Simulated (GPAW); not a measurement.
# N K ELNES/XANES of wurtzite (AlN)₁₋ₓ(InN)ₓ at x = 0.25 from DFT

What does the N K edge look like in wurtzite (AlN)₁₋ₓ(InN)ₓ at x = 0.25?

Calculated with GPAW 26.7.0; X-ray absorption from dipole matrix elements to empty bands, plane-wave PAW PBE.

## Step 1: Set-up

The cell holds 16 atoms: 2 In, 8 N and 6 Al. Cell: a = 6.441 Å, b = 5.578 Å, c = 5.162 Å, α = 90.0°, β = 90.0°, γ = 90.0°. 16-atom wurtzite cell, 2 of 8 Al sites taken by In at random, lattice constants typed for the ends and interpolated (Vegard).

Structure file:

```xyz
16
Lattice="6.4405 0.0000 0.0000 0.0000 5.5776 0.0000 0.0000 0.0000 5.1623" Properties=species:S:1:pos:R:3 pbc="T T T"
In    6.4237    0.0238    0.0060
N     6.4382    1.8737    0.6196
Al    6.4393    1.8586    2.5816
N     6.4357    0.0198    3.1974
Al    1.5921    2.7692    0.0154
N     1.6142    4.6468    0.6150
In    1.6139    4.6623    2.5907
N     1.6195    2.7834    3.1998
Al    3.2435    0.0133    0.0048
N     3.1961    1.8574    0.6192
Al    3.2574    1.8495    2.5791
N     3.2208    5.5767    3.1868
Al    4.8402    2.7851    0.0062
N     4.8398    4.6649    0.6314
Al    4.8412    4.6501    2.5944
N     4.8469    2.8019    3.1947
```

## Step 2: Relaxation

Bond lengths around the absorber set the edge shape, so the atoms are relaxed before any spectrum.

relax.py reads:

```python
import numpy as np
from ase import Atoms
from ase.parallel import parprint, paropen
from gpaw import GPAW, PW, FermiDirac, Mixer, MixerDif, setup_paths
from ase.optimize import BFGS

atoms = Atoms('InNAlNAlNInNAlNAlNAlNAlN',
    cell=[[6.4405, 0, 0],
     [0, 5.577637, 0],
     [0, 0, 5.16225]],
    scaled_positions=[[0.997389, 0.004263, 0.001169],
     [0.999648, 0.335925, 0.120029],
     [0.99981, 0.333228, 0.500099],
     [0.999258, 0.003546, 0.619374],
     [0.247209, 0.496486, 0.002983],
     [0.25064, 0.833119, 0.119137],
     [0.250581, 0.835887, 0.501862],
     [0.251453, 0.499029, 0.619854],
     [0.503606, 0.002383, 0.00093],
     [0.496245, 0.333014, 0.119951],
     [0.505765, 0.331595, 0.499617],
     [0.500082, 0.999834, 0.617336],
     [0.751529, 0.499329, 0.001207],
     [0.751456, 0.836365, 0.12232],
     [0.751688, 0.833706, 0.50257],
     [0.752564, 0.502337, 0.618851]],
    pbc=True)
atoms.calc = GPAW(legacy_gpaw=True, mode=PW(500, force_complex_dtype=True), xc='PBE', setups={},
    kpts={'size': (3, 3, 3), 'gamma': True}, occupations=FermiDirac(0.08),
    charge=0, mixer=Mixer(0.1, 5, 50), maxiter=150,
    convergence={'density': 0.0001, 'eigenstates': 1e-6}, txt='relax.txt')
steps = []
opt = BFGS(atoms, logfile='-')
opt.attach(lambda: steps.append([atoms.get_potential_energy(), float(np.linalg.norm(atoms.get_forces(), axis=1).max())]))
done = opt.run(fmax=0.05, steps=30)
out = dict(done=bool(done), steps=steps, frac=atoms.get_scaled_positions().tolist())
import json
with paropen('out.json', 'w') as f:
    json.dump(out, f)
```

Started as:

```sh
> OMP_NUM_THREADS=1 mpirun -n 4 gpaw python relax.py
```

Numbers of over 12 decimals in the logs are rounded to 6 here.

Log:

```text
Input parameters:
  convergence: {density: 0.0001,
                eigenstates: 1e-06}
  kpts: {gamma: True,
         size: (3, 3, 3)}
  maxiter: 150
  mixer: {backend: pulay,
          beta: 0.1,
          method: separate,
          nmaxold: 5,
          weight: 50}
  mode: {ecut: 500.0,
         force_complex_dtype: True,
         name: pw}
  occupations: {fixmagmom: False,
                name: fermi-dirac,
[...]
Forces in eV/Ang:
[...]
14 Al    0.00116   -0.02460    0.01524
 15 N     0.02394   -0.01142   -0.00161
Step     Time          Energy          fmax
BFGS:    0 01:56:04     -102.882184        5.179045
BFGS:    1 01:56:18     -104.517508        3.326225
BFGS:    2 01:56:33     -105.648614        0.806335
BFGS:    3 01:56:46     -105.783172        0.664582
[...]
BFGS:   11 01:57:57     -105.869458        0.122400
BFGS:   12 01:58:04     -105.870350        0.047923
[key lines of the parts left out:]
Converged after 5 iterations.
Dipole moment: (10.962718, -6.768699, -7.815192) |e|*Ang
Free energy:   -105.870350
Fermi level: 7.64919
```

Elapsed: 2.4 min, on 4 MPI ranks of Intel Xeon at 2.60GHz (Ice Lake), shared host; peak memory 0.3 GiB; 9.6 min of CPU time.

In 12 steps the energy fell by 2988 meV (energies extrapolated to zero smearing) and the largest force to 0.048 eV/Å. Atom 6 (N; the text counts from 1, the script from 0) is among those that moved most, by 0.25 Å.

## Step 3: The field without a hole

The ground state comes first: it tells whether the system has a gap, which decides how the excited electron is treated.

scf.py reads:

```python
import numpy as np
from ase import Atoms
from ase.parallel import parprint, paropen
from gpaw import GPAW, PW, FermiDirac, Mixer, MixerDif, setup_paths
from gpaw.test import gen
setup_paths.insert(0, '.')
gen('N', name='nch1s', xcname='PBE', corehole=(1, 0, 0), write_xml=True)
from gpaw.mpi import world
world.barrier()

atoms = Atoms('InNAlNAlNInNAlNAlNAlNAlN',
    cell=[[6.4405, 0, 0],
     [0, 5.577637, 0],
     [0, 0, 5.16225]],
    scaled_positions=[[0.9923767, 0.0072712, 0.0034738],
     [0.9986523, 0.3750677, 0.1317585],
     [0.9939246, 0.3437995, 0.5004626],
     [0.9781942, 0.0154777, 0.5840889],
     [0.2572899, 0.4912158, 0.0000299],
     [0.272764, 0.8195485, 0.0828293],
     [0.2585188, 0.827726, 0.5027585],
     [0.2526797, 0.4599688, 0.6313605],
     [0.5061434, 0.0036033, 0.999287],
     [0.5029299, 0.3274494, 0.1280151],
     [0.5082497, 0.3309812, 0.5033927],
     [0.5263751, 0.0163005, 0.633952],
     [0.7428953, 0.5041001, 0.003656],
     [0.7244491, 0.8186946, 0.1345454],
     [0.7449042, 0.8313756, 0.4997444],
     [0.7482202, 0.5075174, 0.6284107]],
    pbc=True)
atoms.calc = calc = GPAW(legacy_gpaw=True, mode=PW(500, force_complex_dtype=True), xc='PBE', setups={1: 'nch1s'},
    kpts={'size': (4, 5, 5), 'gamma': True}, occupations=FermiDirac(0.05),
    charge=0, mixer=Mixer(0.1, 5, 50), maxiter=150,
    convergence={'density': 0.0001, 'eigenstates': 1e-6}, txt='scf.txt')
energy = atoms.get_potential_energy() + calc.get_reference_energy()
ef = calc.get_fermi_level()
out = dict(energy=energy, fermi=ef, forces=atoms.get_forces().tolist())
parprint(f'all-electron energy {energy:.4f} eV, Fermi level {ef:.4f} eV')
ev = np.array([[calc.get_eigenvalues(k, s) for k in range(len(calc.get_ibz_k_points()))] for s in range(calc.get_number_of_spins())])
out['homo'], out['lumo'], out['counts'] = ev[ev < ef].max(), ev[ev > ef].min(), sorted(set((ev < ef).sum((0, 2)).tolist()))
out['filled'] = (ev[:, 0] < ef).sum(1).tolist()
import json
with paropen('out.json', 'w') as f:
    json.dump(out, f)
```

Started as:

```sh
> OMP_NUM_THREADS=1 mpirun -n 4 gpaw python scf.py
```

Log:

```text
Input parameters:
  convergence: {density: 0.0001,
                eigenstates: 1e-06}
  kpts: {gamma: True,
         size: (4, 5, 5)}
  maxiter: 150
  mixer: {backend: pulay,
          beta: 0.1,
          method: separate,
          nmaxold: 5,
          weight: 50}
  mode: {ecut: 500.0,
         force_complex_dtype: True,
         name: pw}
  occupations: {fixmagmom: False,
                name: fermi-dirac,
                width: 0.05}
  setups: {1: nch1s}
  xc: PBE

Initialize ...

[... PAW data sets ...]

Reference energy: -371425.151037  # eV

Spin-paired calculation

[... convergence settings ...]
Symmetries present (total): 1
  [... symmetry matrices ...]

100 k-points: 4 x 5 x 5 Monkhorst-Pack grid + [1/8,0.000000,0.000000]
51 k-points in the irreducible part of the Brillouin zone
       k-points in crystal coordinates                weights
   0:     0.00000000    0.00000000    0.00000000          1/100
   1:     0.00000000    0.00000000    0.20000000          2/100
   2:     0.00000000    0.00000000    0.40000000          2/100
   3:     0.00000000    0.20000000   -0.40000000          2/100
   4:     0.00000000    0.20000000   -0.20000000          2/100
   5:     0.00000000    0.20000000    0.00000000          2/100
   6:     0.00000000    0.20000000    0.20000000          2/100
   7:     0.00000000    0.20000000    0.40000000          2/100
   8:     0.00000000    0.40000000   -0.40000000          2/100
   9:     0.00000000    0.40000000   -0.20000000          2/100
          ...
  50:     0.50000000    0.40000000    0.40000000          2/100

Wave functions: Plane wave expansion
  Cutoff energy: 500.000 eV
  Number of coefficients (min, max): 4682, 4732
  Pulay-stress correction: 0.000000 eV/Ang^3 (de/decut=0.000000)
  Using FFTW library
  Wavefunction extrapolation:
    Improved wavefunction reuse through dual PAW basis

Occupation numbers: Fermi-Dirac:
  width: 0.0500  # eV

Eigensolver
   Davidson(niter=2)

Densities:
  Coarse grid: 35*30*27 grid
  Fine grid: 70*60*54 grid
  Total Charge: 0.000000

Density mixing:
  Method: separate
  Backend: pulay
  Linear mixing parameter: 0.1
  old densities: 5
  Width of damping distribution: 1.1
  Damping of long wavelength oscillations: 50

[... Hamiltonian set-up ...]
Number of atoms: 16
Number of atomic orbitals: 74
Number of bands in calculation: 55
Number of valence electrons: 84
Bands to converge: occupied

... initialized

Initializing position-dependent things.

Density initialized from atomic densities
Creating initial wave functions:
  55 bands from LCAO basis set

Positions:
   0 In     6.391402    0.040556    0.017933    ( 0.0000,  0.0000,  0.0000)
   1 N      6.431820    2.091991    0.680170    ( 0.0000,  0.0000,  0.0000)
   2 Al     6.401371    1.917589    2.583513    ( 0.0000,  0.0000,  0.0000)
   3 N      6.300060    0.086329    3.015213    ( 0.0000,  0.0000,  0.0000)
   4 Al     1.657076    2.739823    0.000154    ( 0.0000,  0.0000,  0.0000)
   5 N      1.756737    4.571144    0.427586    ( 0.0000,  0.0000,  0.0000)
   6 In     1.664990    4.616755    2.595365    ( 0.0000,  0.0000,  0.0000)
[...]
13 N      4.665814    4.566381    0.694557    ( 0.0000,  0.0000,  0.0000)
  14 Al     4.797556    4.637111    2.579806    ( 0.0000,  0.0000,  0.0000)
  15 N      4.818912    2.830748    3.244013    ( 0.0000,  0.0000,  0.0000)

Unit cell:
           periodic     x           y           z      points  spacing
  1. axis:    yes    6.440500    0.000000    0.000000    35     0.1840
  2. axis:    yes    0.000000    5.577637    0.000000    30     0.1859
  3. axis:    yes    0.000000    0.000000    5.162250    27     0.1912

  Lengths:   6.440500   5.577637   5.162250
  Angles:   90.000000  90.000000  90.000000

Effective grid spacing dv^(1/3) = 0.1870

iter:   1  -121.400542
iter:   2  -113.675155   -1.10  -0.67
iter:   3  -105.829772   -0.49  -0.78
iter:   4  -105.939715   -1.43  -1.18
iter:   5  -105.870555   -2.34  -1.50
iter:   6  -105.864278   -3.16  -2.33
iter:   7  -105.862181c  -4.07  -2.39
iter:   8  -105.863710c  -3.54  -2.70
iter:   9  -105.861605c  -3.93  -2.76
iter:  10  -105.861549c  -5.41  -3.19
iter:  11  -105.861535c  -5.75  -3.35
iter:  12  -105.861520c  -6.20c -3.42
iter:  13  -105.861543c  -5.60  -3.68
iter:  14  -105.861509c  -5.73  -3.69
iter:  15  -105.861508c  -7.49c -4.19c

Converged after 15 iterations.

Dipole moment: (10.963041, -6.768336, -7.817638) |e|*Ang

Energy contributions relative to reference atoms: (reference = -371425.151037)

Kinetic:       +129.612022
Potential:     -106.883350
External:        +0.000000
XC:            -128.185364
Entropy (-ST):   -0.000000
Local:           -0.404816
SIC:             +0.000000
--------------------------
Free energy:   -105.861508
Extrapolated:  -105.861508

Showing only first 2 kpts
 Kpt  Band  Eigenvalues  Occupancy
  0    40      6.23905    2.00000
  0    41      6.40227    2.00000
  0    42      8.79475    0.00000
  0    43     11.17999    0.00000

  1    40      6.09411    2.00000
  1    41      6.32791    2.00000
  1    42      9.39779    0.00000
  1    43     11.27387    0.00000

Fermi level: 7.56007

Gap: 2.392 eV
Transition (v -> c):
  (s=0, k=0, n=41, [0.00, 0.00, 0.00]) -> (s=0, k=0, n=42, [0.00, 0.00, 0.00])
No difference between direct/indirect transitions

Forces in eV/Ang:
  0 In   -0.01759    0.01392   -0.00992
  1 N     0.00351    0.00368    0.00708
  2 Al    0.00529    0.01790   -0.00332
  3 N     0.02800   -0.02422   -0.00177
  4 Al   -0.01145   -0.02813    0.00101
  5 N    -0.02907    0.02554    0.00415
  6 In    0.01239   -0.00823   -0.00689
[...]
13 N     0.01126    0.01202   -0.00783
 14 Al   -0.00128   -0.02684    0.01553
 15 N     0.02564   -0.01158    0.00375
Scalar-relativistic atomic PBE calculation for N (Nitrogen, Z=7)
Core hole in 1s state (1s occupation: 2.0)
300 radial gridpoints.
|------------------------------------------------|
|------------------------------------------------|
[... the atom generator's iteration count ...]

Energy contributions:
-------------------------
Kinetic:      +54.339986
XC:            -6.566540
Potential:   -102.225710
-------------------------
Total:        -54.452265

state      eigenvalue         ekin         rmax
-----------------------------------------------
1s^2.0 :   -14.137683    22.057244        0.148
2s^2.0 :    -0.682897     2.376541        1.013
2p^3.0 :    -0.260504     1.824138        0.974
-----------------------------------------------
(units: Bohr and Hartree)

Generating PAW setup
Kinetic energy of the core from tauc = 44.141722
Cutoffs:
rc(s)=1.140
rc(p)=1.000
rc(d)=1.090
rc(vbar)=1.120
rc(comp)=1.090
rc(nct)=1.140

Kinetic energy of the core states: 44.114489
Charge: 0.0
Core electrons: 2.0
Valence electrons: 5.0
Pseudo-core charge: 0.012446
Shape function alpha=8.417
Pseudo-electron charge 5.019651
state    eigenvalue         norm
--------------------------------
2s(2) :    -0.682897     1.073459
*s    :     0.317103
2p(3) :    -0.260504     0.953429
*p    :     0.739496
*d    :     0.000000
--------------------------------

Diagonalizing with gridspacing h=0.050

state   all-electron     PAW
-------------------------------
2s:      -0.682897    -0.683965
2p:      -0.260504    -0.262602
*d:                    0.047814
*f:                    0.075943
-------------------------------
all-electron energy -371531.0125 eV, Fermi level 7.5601 eV
```

It took 67 s on 4 MPI ranks; peak memory 0.36 GiB; 4.4 min of CPU time.

The mesh shows a gap of 2.39 eV. The excited electron is kept all the same, so that all members of the series, with or without a gap, are treated alike.

## Step 4: Reference energy of the cell

The photon energy needs a difference of total energies, so the cell and mesh of the coming hole run are first run without a hole.

Changes to scf.py since step 3:

```diff
@@ -32,3 +32,3 @@
 atoms.calc = calc = GPAW(legacy_gpaw=True, mode=PW(500, force_complex_dtype=True), xc='PBE', setups={1: 'nch1s'},
-    kpts={'size': (4, 5, 5), 'gamma': True}, occupations=FermiDirac(0.05),
+    kpts={'size': (3, 3, 3), 'gamma': True}, occupations=FermiDirac(0.02),
     charge=0, mixer=Mixer(0.1, 5, 50), maxiter=150,
```

Log:

```text
Input parameters:
  convergence: {density: 0.0001,
                eigenstates: 1e-06}
  kpts: {gamma: True,
         size: (3, 3, 3)}
  maxiter: 150
  mixer: {backend: pulay,
          beta: 0.1,
          method: separate,
          nmaxold: 5,
          weight: 50}
  mode: {ecut: 500.0,
         force_complex_dtype: True,
         name: pw}
  occupations: {fixmagmom: False,
                name: fermi-dirac,
[...]
2s(2) :    -0.682897     1.073459
*s    :     0.317103
2p(3) :    -0.260504     0.953429
*p    :     0.739496
*d    :     0.000000
--------------------------------

Diagonalizing with gridspacing h=0.050

state   all-electron     PAW
-------------------------------
2s:      -0.682897    -0.683965
2p:      -0.260504    -0.262602
*d:                    0.047814
*f:                    0.075943
-------------------------------
all-electron energy -371531.0213 eV, Fermi level 7.3707 eV
[key lines of the parts left out:]
Converged after 15 iterations.
Dipole moment: (10.962373, -6.768466, -7.815643) |e|*Ang
Free energy:   -105.870256
Fermi level: 7.37067
```

The job ended after 26 s (4 MPI ranks; peak memory 0.29 GiB; 1.7 min of CPU time).

Reference energy: -371531.021 eV with the cores included.

(Continued in part 2 of 3.)

[Banner, clock and machine lines of the logs are left out without a mark of their own.]

[Logs are printed without paths, hosts, clocks, repeated set-up lines and the standing remarks that a program may print on its own settings, such as how far it seeks lower states.]

[Hosts, paths, dates, database ids (printed as entryN), source tags and the programs' standing remarks are cut or masked in the printed files.]

[Lists of maxima count a maximum above −3 eV only where it reaches 4 % of the highest in the window and stands out from its surroundings by 2 % of it (1.5 % where it reaches 55 %); shoulders and weaker maxima are passed over, and of the rest the first, up to two pre-edge ones and the few strongest are named.]
